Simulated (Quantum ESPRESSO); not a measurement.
Field gradients of Sr$_{2}$NbInO$_{6}$ from PBE PAW (JTH datasets; density from pw.x of a modified build of Quantum ESPRESSO, gradients reconstructed from it by a script). The input of pw.x:

```
&CONTROL
  calculation = 'scf'
  prefix = 'x'
  pseudo_dir = './pseudo'
  outdir = './out'
  tprnfor = .true.
/
&SYSTEM
  ibrav = 0
  nat = 10
  ntyp = 4
  ecutwfc = 45
  ecutrho = 180
  occupations = 'fixed'
  nbnd = 45
/
&ELECTRONS
  conv_thr = 1e-11
/
ATOMIC_SPECIES
Sr 87.620 Sr.GGA_PBE-JTH.UPF
Nb 92.906 Nb.GGA_PBE-JTH.UPF
In 114.818 In.GGA_PBE-JTH.UPF
O 15.999 O.GGA_PBE-JTH.UPF
CELL_PARAMETERS angstrom
    0.000000000000     4.139320000000     4.139320000000
    4.139320000000     0.000000000000     4.139320000000
    4.139320000000     4.139320000000     0.000000000000
ATOMIC_POSITIONS crystal
Sr     0.750000000000     0.750000000000     0.750000000000
Sr     0.250000000000     0.250000000000     0.250000000000
Nb     0.000000000000     0.000000000000     0.000000000000
In     0.500000000000     0.500000000000     0.500000000000
O      0.241710000000     0.758290000000     0.758290000000
O      0.758290000000     0.241710000000     0.241710000000
O      0.758290000000     0.241710000000     0.758290000000
O      0.241710000000     0.758290000000     0.241710000000
O      0.758290000000     0.758290000000     0.241710000000
O      0.241710000000     0.241710000000     0.758290000000
K_POINTS automatic
5 5 5 0 0 0
```
The geometry is a computed Materials Project entry, not a measured one. It is Sr2NbInO6 in Fm-3m; whether this form has been observed was not checked. Stability against distortions was not tested. Forces on the atoms reach 0.46 eV/Å at this level. The run has no spin polarisation.

Vzz is the sum of three terms, each taken along its main axis: the smooth valence density, the ions (nucleus and frozen core) with the augmentation charges of all other spheres, and the all-electron minus smooth density in the atom's own sphere. The split hangs on the datasets.  Cores are frozen. Against all-electron runs on small test molecules, this scheme's |Vzz| missed by −2 to +6 % on O.

```
site                         smooth valence density  ions and other spheres  own sphere  Vzz (a.u.)
---------------------------  ----------------------  ----------------------  ----------  ----------
O (atoms 5, 6, 7, 8, 9, 10)                  -0.466                   0.547  (withheld)  (withheld)
```

**Question.** Complete the blanks.

**Answer.** 
- O (atoms 5, 6, 7, 8, 9, 10), own sphere: 0.189
- O (atoms 5, 6, 7, 8, 9, 10), Vzz (a.u.): 0.269
